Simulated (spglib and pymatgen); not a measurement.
An unreduced description of a crystal follows.

```xyz
12
Lattice="-13.7348 2.8586 0.0000 -13.7348 0.0000 0.0000 13.7348 2.8586 4.8399" Properties=species:S:1:pos:R:3 pbc="T T T"
Nb    -2.1620     2.1065     1.8993
Nb   -18.2182     2.1065     0.2636
Nb   -11.3508     2.1065     1.8993
Nb     6.9784     2.1065     3.2786
Nb   -13.6238     4.9652     3.7243
Nb    -9.0294     2.1065     0.2636
Rh     2.4076     3.5359     4.3273
Rh    -6.7564     0.6772     0.9188
Rh    -9.0530     3.5359     2.6757
Rh   -13.6238     3.5359     1.2442
Rh    -4.4598     3.5359     2.6757
Rh    -2.1856     3.5359     4.3273
```

Reduce this cell to its standard setting and name the space group.

Orthorhombic, point group mmm, Pearson symbol oP12; the primitive cell holds 12 atoms. Sites, in one of the equivalent choices of origin:

Space group Pmma (No. 51); a = 13.7348 Å, b = 2.8586 Å, c = 4.8399 Å, α = β = γ = 90.00°

| atom | site | symmetry | x | y | z |
|---|---|---|---|---|---|
| Nb | 2e | mm2 | 0.2500 | 0.0000 | 0.0461 |
| Nb | 4i | .m. | 0.0845 | 0.0000 | 0.6690 |
| Rh | 2f | mm2 | 0.2500 | 0.5000 | 0.5336 |
| Rh | 4j | .m. | 0.0828 | 0.5000 | 0.1706 |

The structure is the DFT-relaxed one (GGA, GGA+U or r2SCAN) of Materials Project entry mp-1102348. Worked out with spglib and pymatgen to 0.01 Å.
